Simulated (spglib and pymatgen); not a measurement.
```cif
data_Er2Ge4Rh4
_chemical_formula_sum 'Er2 Ge4 Rh4'
_space_group_name_H-M_alt 'I4/mmm'
_space_group_IT_number 139
_space_group_name_Hall '-I 4 2'
_cell_length_a 4.09238
_cell_length_b 4.09238
_cell_length_c 10.24662
_cell_angle_alpha 90.000
_cell_angle_beta 90.000
_cell_angle_gamma 90.000
loop_
_atom_site_label
_atom_site_type_symbol
_atom_site_symmetry_multiplicity
_atom_site_Wyckoff_symbol
_atom_site_fract_x
_atom_site_fract_y
_atom_site_fract_z
_atom_site_occupancy
Er1 Er 2 a 0.00000 0.00000 0.00000 1
Ge1 Ge 4 e 0.00000 0.00000 0.37918 1
Rh1 Rh 4 d 0.00000 0.50000 0.25000 1
```

What layers does a cut along (100) meet, and what is the surface unit cell?

Surface mesh 4.092 Å × 10.247 Å, angle 90.0°, area 41.93 Å². The stacking repeats (up to a lateral shift) every 2.046 Å. Layers (atoms within 0.1 Å grouped), per mesh:

```json
[
 {"layer": "1", "height (Å)": "0.00", "atoms": "Er Ge2 Rh2", "gap to next (Å)": "2.05"}
]
```

Structure: Materials Project mp-570680, relaxed with DFT. Analysis: spglib and pymatgen, 0.01 Å.
